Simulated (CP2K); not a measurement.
A user runs CP2K on BaPdF₄ (I4/mcm, 12 atoms in the cell) and asks whether the run is sound. The aim is a self-consistent single point with DFT PBEsol, GPW, DZVP-MOLOPT-PBE-GTH basis, GTH-PBE potentials (POTENTIAL_UZH).

Cell that was meant: a = 7.0744 Å, b = 7.0744 Å, c = 7.0744 Å, α = 127.33°, β = 127.33°, γ = 77.71°.

Part of the input:

```
    POTENTIAL_FILE_NAME POTENTIAL_UZH
    &QS
      METHOD GPW
      EPS_DEFAULT 1E-6
    &END QS
    &MGRID
      CUTOFF 550
```

The program printed (abridged):

```
 GLOBAL| Method name                                                        CP2K
   [... lines left out ...]
                          112               112.000                        1.000

 Number of electrons:                                                        112
 Number of occupied orbitals:                                                 56
 Number of molecular orbitals:                                                74

 Number of orbital functions:                                                184
 Number of independent orbital functions:                                    184
 SCF WAVEFUNCTION OPTIMIZATION

  Step     Update method      Time    Convergence         Total energy    Change
     1 NoMix/Diag. 0.30E+00      -     1.69381420      -497.7600460262 -4.98E+02
     2 Broy./Diag. 0.30E+00      -     0.59178989      -496.9636233040  7.96E-01
     3 Broy./Diag. 0.30E+00      -     0.16034830      -497.2623524060 -2.99E-01
     4 Broy./Diag. 0.30E+00      -     0.06502544      -497.9951409217 -7.33E-01
     5 Broy./Diag. 0.30E+00      -     0.01790506      -497.4474405930  5.48E-01
     6 Broy./Diag. 0.30E+00      -     0.00411701      -497.3872666614  6.02E-02
   [... 11 lines left out ...]
    18 Broy./Diag. 0.30E+00      -     0.00000106      -497.5837982483  8.71E-06
    19 Broy./Diag. 0.30E+00      -     0.00000018      -497.5837969186  1.33E-06
    20 Broy./Diag. 0.30E+00      -     0.00000017      -497.5837995281 -2.61E-06
    21 Broy./Diag. 0.30E+00      -     0.00000005      -497.5838007993 -1.27E-06
  *** SCF run converged in    21 steps ***

  Overlap energy of the core charge distribution:               0.00000000000011
  Self energy of the core charge distribution:              -1061.54726509100965
  Core Hamiltonian energy:                                    270.54292142706709
  Hartree energy:                                             362.35862449038973
  Exchange-correlation energy:                                -68.93808162576639

  Total energy:                                              -497.58380079931919

                     Mulliken Population Analysis

 #  Atom  Element  Kind  Atomic population                           Net charge
       1     Ba       1          8.459314                              1.540686
   [... lines left out ...]
 STRESS|                        x                   y                   z
 STRESS|      x       -4.33254332955E+04  -5.08963652378E+03  -3.10400022767E+02
 STRESS|      y       -5.08963652378E+03  -4.11089163033E+04  -2.50043562421E+02
 STRESS|      z       -3.10400022767E+02  -2.50043562421E+02  -3.72163064548E+04
 STRESS| 1/3 Trace                                            -4.05502186845E+04
```

Problem. Is anything amiss in this input, and did it matter?

Solution. The run is not sound. The fault is a loose overall precision setting. This key sets the screening of integrals and grid mapping; loose values add noise to the density and the energy. To fix it, restore the tighter precision. The run converged in 21 iterations without an error; against the sound input the free energy falls by 18.2 meV/atom, the pressure goes from -2.00 to -4.06 GPa, the largest force goes from 0.199 to 0.211 eV/Å and the gap on the mesh moves little (1.218 to 1.212 eV).

The sound input it was made from differs as follows (other fixes are possible):
```diff
-      EPS_DEFAULT 1E-6
+      EPS_DEFAULT 1E-10
```

With that input, the run converged in 21 iterations: free energy E − TS -13539.7260 eV; top of the valence band (on the code's own zero) 3.82 eV; gap on the k-point mesh 1.22 eV; pressure -2.00 GPa; largest force (vector length) 0.199 eV/Å (DFT PBEsol, GPW, DZVP-MOLOPT-PBE-GTH basis, GTH-PBE potentials (POTENTIAL_UZH)).

On the sound input: the starting cell comes from a database of computed structures (which also holds hypothetical and non-ambient phases and stackings), without a prior relaxation at this level. Its lattice was rescaled by a random factor within 2.5 % of one. Values carry the incompleteness of an atom-centred basis. The potentials were made for another functional than the one used.
